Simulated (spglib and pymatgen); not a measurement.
The cell below is in an arbitrary setting: basis, origin, orientation and order of atoms are not standard.

```xyz
8
Lattice="3.3204 5.7511 0.0000 -6.6408 0.0000 5.1836 6.6408 0.0000 0.0000" Properties=species:S:1:pos:R:3 pbc="T T T"
Tm     8.1003     4.0900     0.0871
Tm    -1.8610     2.1729     2.6789
Zr     6.4790     1.1919     0.0871
Zr     1.4595     2.1280     2.6789
Zr     4.7799     4.1349     0.0871
Zr     3.1586     5.0709     2.6789
Zr     3.0808     1.1919     0.0871
Zr    -0.2396     5.0709     2.6789
```

Problem. Find the space group, the conventional cell and the occupied Wyckoff positions.

Solution. Hexagonal, point group 6/mmm, Pearson symbol hP8; the primitive cell holds 8 atoms. Sites, in one of the equivalent choices of origin:

Space group P6₃/mmc (No. 194); a = 6.6408 Å, b = 6.6408 Å, c = 5.1836 Å, α = 90.00°, β = 90.00°, γ = 120.00°

```tsv
atom	site	symmetry	x	y	z
Tm	2d	-6m2	0.6667	0.3333	0.2500
Zr	6h	mm2	0.1628	0.3255	0.2500
```

The structure is the DFT-relaxed one (GGA, GGA+U or r2SCAN) of Materials Project entry mp-1187712. Worked out with spglib and pymatgen to 0.01 Å.
